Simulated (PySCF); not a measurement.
Gas-phase reaction: BCl + 3 N + 5 Cl + B2H6 → 3 BCl2NH2

Method: PySCF energies plus ideal-gas RRHO corrections (1 bar). † marks an energy on the PBE0/def2-TZVP geometry and frequencies; other levels use their own. CCSD(T) freezes the core. 6-31G* has spherical d functions here. Open shells (unrestricted): N (multiplicity 4), Cl (multiplicity 2, electronic degeneracy 6); the rest are closed-shell singlets. Spin-orbit splitting is ignored; it lowers the true energy and changes the entropy of Cl. B3LYP is the form with VWN-RPA correlation. BCl2NH2: computed as isolated molecules; such fragments, hydroxides, amides, oligomers or adducts are transient or little studied in the gas. CCSD(T) isn't extrapolated to the basis-set limit; its ΔH°(298 K) is -3219.9 kJ in def2-SVP and -3330.8 kJ in def2-TZVPP. The harmonic model lacks anharmonicity and excited electronic states, which grow with temperature; levels with a mode under 35 cm⁻¹ are left out. Internal rotation in BCl2NH2 is treated as a harmonic vibration of one conformer, which makes the entropy rough.

ΔH° and ΔS° at 298 K: B3LYP/6-31G* -3356 kJ, -863 J/K; CCSD(T)/def2-SVP† -3220 kJ, -865 J/K; CCSD(T)/def2-TZVPP† -3331 kJ, -865 J/K; HF/def2-TZVP† -2320 kJ, -865 J/K; PBE/def2-SVP -3712 kJ, -862 J/K.

Problem. With the heat capacities included, give log10 K (1 bar) at 600, 1000, 1400, 2000, 2500 K from B3LYP/6-31G*, CCSD(T)/def2-SVP†, CCSD(T)/def2-TZVPP†, HF/def2-TZVP†, PBE/def2-SVP.

Solution. 
| T (K) | B3LYP/6-31G* | CCSD(T)/def2-SVP† | CCSD(T)/def2-TZVPP† | HF/def2-TZVP† | PBE/def2-SVP |
|---|---|---|---|---|---|
| 600 | 246.8 | 234.9 | 244.5 | 156.6 | 277.8 |
| 1000 | 129.7 | 122.4 | 128.2 | 75.5 | 148.3 |
| 1400 | 79.4 | 74.2 | 78.3 | 40.7 | 92.7 |
| 2000 | 41.7 | 38.0 | 40.9 | 14.5 | 51.0 |
| 2500 | 24.1 | 21.1 | 23.4 | 2.3 | 31.6 |
